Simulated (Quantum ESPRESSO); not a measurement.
## Input and output of a self-consistent single point for a (001) slab of TiAl (cut from a parent of space group no. 123; 4 atoms in the cell) (Quantum ESPRESSO)

Method of the run: PBE, PseudoDojo standard norm-conserving (PBE) pseudopotentials (plane waves; Quantum ESPRESSO 7.5).

Input as run:

```fortran
&control
    calculation = 'scf',
    prefix = 'run',
    outdir = './tmp/',
    pseudo_dir = './',
    tprnfor = .true.,
    tstress = .true.,
/
&system
    ibrav = 0,
    nat = 4,
    ntyp = 2,
    ecutwfc = 85,
    occupations = 'smearing',
    smearing = 'fd',
    degauss = 0.0036749,
/
&electrons
    conv_thr = 1.0d-10,
    mixing_beta = 0.3,
/
ATOMIC_SPECIES
Ti    47.8670  Ti.upf
Al    26.9815  Al.upf
ATOMIC_POSITIONS crystal
Ti    0.500000000    0.500000000    0.348266000
Ti    0.500000000    0.500000000    0.550578000
Al    0.000000000    0.000000000    0.449422000
Al    0.000000000    0.000000000    0.651734000
K_POINTS automatic
8 8 1  0 0 0
CELL_PARAMETERS angstrom
   2.861062000     0.000000000     0.000000000
   0.000000000     2.861062000     0.000000000
   0.000000000     0.000000000    20.099600000
```

Log, with long lists cut:

```
     Message from routine setup:
     using ibrav=0 with symmetry is DISCOURAGED, use correct ibrav instead
     G-vector sticks info
     --------------------
     sticks:   dense  smooth     PW     G-vecs:    dense   smooth      PW
     Sum         793     793    241               117631   117631   19041

     bravais-lattice index     =            0
     lattice parameter (alat)  =       5.4066  a.u.
     unit-cell volume          =    1110.2954 (a.u.)^3
     number of atoms/cell      =            4
     number of atomic types    =            2
     number of electrons       =        30.00
     number of Kohn-Sham states=           19
     kinetic-energy cutoff     =      85.0000  Ry
     charge density cutoff     =     340.0000  Ry
     scf convergence threshold =      1.0E-10
     mixing beta               =       0.3000
     number of iterations used =            8  plain     mixing
     Exchange-correlation= PBE
                           (   1   4   3   4   0   0   0)

     crystal axes: (cart. coord. in units of alat)
               a(1) = (   1.000000   0.000000   0.000000 )
               a(2) = (   0.000000   1.000000   0.000000 )
               a(3) = (   0.000000   0.000000   7.025224 )

     reciprocal axes: (cart. coord. in units 2 pi/alat)
               b(1) = (  1.000000  0.000000  0.000000 )
               b(2) = (  0.000000  1.000000  0.000000 )
               b(3) = (  0.000000  0.000000  0.142344 )

     ./Ti.upf
     Pseudo is Norm-conserving + core correction, Zval = 12.0
     Using radial grid of 1586 points,  6 beta functions with:

     ./Al.upf
     Pseudo is Norm-conserving + core correction, Zval =  3.0
     Using radial grid of 1876 points,  6 beta functions with:

     atomic species   valence    mass     pseudopotential
     Ti               12.00    47.86700     Ti( 1.00)
     Al                3.00    26.98150     Al( 1.00)

      8 Sym. Ops. (no inversion) found

   Cartesian axes

     site n.     atom                  positions (alat units)
         1        Ti     tau(   1) = (   0.5000000   0.5000000   2.4466465  )
         2        Ti     tau(   2) = (   0.5000000   0.5000000   3.8679335  )
         3        Al     tau(   3) = (   0.0000000   0.0000000   3.1572900  )
         4        Al     tau(   4) = (   0.0000000   0.0000000   4.5785770  )

     number of k points=    15  Fermi-Dirac smearing, width (Ry)=  0.0037
                       cart. coord. in units 2pi/alat
        k(    1) = (   0.0000000   0.0000000   0.0000000), wk =   0.0312500
        k(    2) = (   0.0000000   0.1250000   0.0000000), wk =   0.1250000
        k(    3) = (   0.0000000   0.2500000   0.0000000), wk =   0.1250000
   [... 12 lines left out ...]

     Dense  grid:   117631 G-vectors     FFT dimensions: (  32,  32, 225)

     Initial potential from superposition of free atoms

     starting charge      29.9919, renormalised to      30.0000

     negative rho (up, down):  1.065E-05 0.000E+00

     Self-consistent Calculation

     iteration #  1     ecut=    85.00 Ry     beta= 0.30
     Davidson diagonalization with overlap
     ethr =  1.00E-02,  avg # of iterations =  2.4

     negative rho (up, down):  2.757E-07 0.000E+00

     total energy              =    -245.80152736 Ry
     estimated scf accuracy    <       2.05818023 Ry

     iteration #  2     ecut=    85.00 Ry     beta= 0.30
     Davidson diagonalization with overlap
     ethr =  6.86E-03,  avg # of iterations =  8.3

     negative rho (up, down):  4.897E-08 0.000E+00

     total energy              =    -244.40738393 Ry
     estimated scf accuracy    <      82.49618231 Ry

     iteration #  3     ecut=    85.00 Ry     beta= 0.30
     Davidson diagonalization with overlap
     ethr =  6.86E-03,  avg # of iterations =  5.9

     total energy              =    -245.90083080 Ry
     estimated scf accuracy    <      16.75756927 Ry

   [... 28 blocks of this kind left out ...]

     iteration # 32     ecut=    85.00 Ry     beta= 0.30
     Davidson diagonalization with overlap
     ethr =  4.24E-12,  avg # of iterations =  1.1

     total energy              =    -246.64942348 Ry
     estimated scf accuracy    <          1.1E-09 Ry

     iteration # 33     ecut=    85.00 Ry     beta= 0.30
     Davidson diagonalization with overlap
     ethr =  3.51E-12,  avg # of iterations =  2.4

     End of self-consistent calculation

          k = 0.0000 0.0000 0.0000 ( 14631 PWs)   bands (ev):

   -55.0377 -54.8027 -31.4578 -31.2374 -31.0006 -31.0006 -30.7761 -30.7761
    -6.6256  -5.6997  -2.5000  -0.7657   1.1279   1.2165   1.4290   1.9495
     2.3797   3.6715   3.6716

          k = 0.0000 0.1250 0.0000 ( 14608 PWs)   bands (ev):

   -55.0306 -54.7955 -31.4509 -31.2298 -31.0615 -30.9954 -30.8389 -30.7707
    -6.3372  -5.4452  -2.1889  -0.4968   1.2334   1.3601   1.4633   1.9234
     2.3697   3.3556   3.7277

   [... 13 blocks of this kind left out ...]

     the Fermi energy is     1.9517 ev

!    total energy              =    -246.64942348 Ry
     estimated scf accuracy    <          7.0E-11 Ry
     smearing contrib. (-TS)   =      -0.00363486 Ry
     internal energy E=F+TS    =    -246.64578861 Ry

     The total energy is F=E-TS. E is the sum of the following terms:
     one-electron contribution =   -1043.04293687 Ry
     hartree contribution      =     520.94841563 Ry
     xc contribution           =     -39.07500868 Ry
     ewald contribution        =     314.52374131 Ry

     convergence has been achieved in  33 iterations

     Forces acting on atoms (cartesian axes, Ry/au):

     atom    1 type  1   force =     0.00000000    0.00000000    0.01934266
     atom    2 type  1   force =     0.00000000    0.00000000    0.01594047
     atom    3 type  2   force =     0.00000000    0.00000000   -0.01711660
     atom    4 type  2   force =     0.00000000    0.00000000   -0.01816652

     Total force =     0.035373     Total SCF correction =     0.000043

          total   stress  (Ry/bohr**3)                   (kbar)     P=      -27.53
  -0.00021184   0.00000000   0.00000000          -31.16        0.00        0.00
   0.00000000  -0.00021184   0.00000000            0.00      -31.16        0.00
   0.00000000   0.00000000  -0.00013766            0.00        0.00      -20.25

   JOB DONE.
```

The run converged in 33 iterations.

The starting cell comes from a database of computed structures (which also holds hypothetical and non-ambient phases and stackings), without a prior relaxation at this level. The slab is cut from that crystal, and its faces are unrelaxed. Its lattice was rescaled in the plane by a random factor within 2.5 % of one. Spin polarisation is off. The two faces of this cut differ, and no dipole correction was used.

Cost on one core of a shared machine: roughly 2 min.
